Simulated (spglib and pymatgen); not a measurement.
Space group Pm-3 (No. 200); a = b = c = 10.6014 Å, α = β = γ = 90.00°

| atom | site | symmetry | x | y | z |
|---|---|---|---|---|---|
| K | 6f | mm2.. | 0.0000 | 0.5000 | 0.1874 |
| Na | 8i | .3. | 0.2810 | 0.2810 | 0.2810 |
| Na | 6g | mm2.. | 0.0000 | 0.3309 | 0.5000 |
| Mg | 1a | m-3. | 0.0000 | 0.0000 | 0.0000 |
| Tl | 6h | mm2.. | 0.2795 | 0.5000 | 0.5000 |
| Tl | 12j | m.. | 0.0000 | 0.1549 | 0.2538 |

**Question.** Expand the sites to the full conventional cell.

**Answer.** 39 atoms, in fractional coordinates:

| atom | x | y | z |
|---|---|---|---|
| K | 0.0000 | 0.5000 | 0.1874 |
| K | 0.0000 | 0.5000 | 0.8126 |
| K | 0.1874 | 0.0000 | 0.5000 |
| K | 0.5000 | 0.1874 | 0.0000 |
| K | 0.5000 | 0.8126 | 0.0000 |
| K | 0.8126 | 0.0000 | 0.5000 |
| Na | 0.2810 | 0.2810 | 0.2810 |
| Na | 0.2810 | 0.2810 | 0.7190 |
| Na | 0.2810 | 0.7190 | 0.2810 |
| Na | 0.2810 | 0.7190 | 0.7190 |
| Na | 0.7190 | 0.2810 | 0.2810 |
| Na | 0.7190 | 0.2810 | 0.7190 |
| Na | 0.7190 | 0.7190 | 0.2810 |
| Na | 0.7190 | 0.7190 | 0.7190 |
| Na | 0.0000 | 0.3309 | 0.5000 |
| Na | 0.0000 | 0.6691 | 0.5000 |
| Na | 0.3309 | 0.5000 | 0.0000 |
| Na | 0.5000 | 0.0000 | 0.3309 |
| Na | 0.5000 | 0.0000 | 0.6691 |
| Na | 0.6691 | 0.5000 | 0.0000 |
| Mg | 0.0000 | 0.0000 | 0.0000 |
| Tl | 0.2795 | 0.5000 | 0.5000 |
| Tl | 0.5000 | 0.2795 | 0.5000 |
| Tl | 0.5000 | 0.5000 | 0.2795 |
| Tl | 0.5000 | 0.5000 | 0.7205 |
| Tl | 0.5000 | 0.7205 | 0.5000 |
| Tl | 0.7205 | 0.5000 | 0.5000 |
| Tl | 0.0000 | 0.1549 | 0.2538 |
| Tl | 0.0000 | 0.1549 | 0.7462 |
| Tl | 0.0000 | 0.8451 | 0.2538 |
| Tl | 0.0000 | 0.8451 | 0.7462 |
| Tl | 0.1549 | 0.2538 | 0.0000 |
| Tl | 0.1549 | 0.7462 | 0.0000 |
| Tl | 0.2538 | 0.0000 | 0.1549 |
| Tl | 0.2538 | 0.0000 | 0.8451 |
| Tl | 0.7462 | 0.0000 | 0.1549 |
| Tl | 0.7462 | 0.0000 | 0.8451 |
| Tl | 0.8451 | 0.2538 | 0.0000 |
| Tl | 0.8451 | 0.7462 | 0.0000 |

The structure is the DFT-relaxed one (GGA, GGA+U or r2SCAN) of Materials Project entry mp-1198979. Analysis: spglib and pymatgen, 0.01 Å.
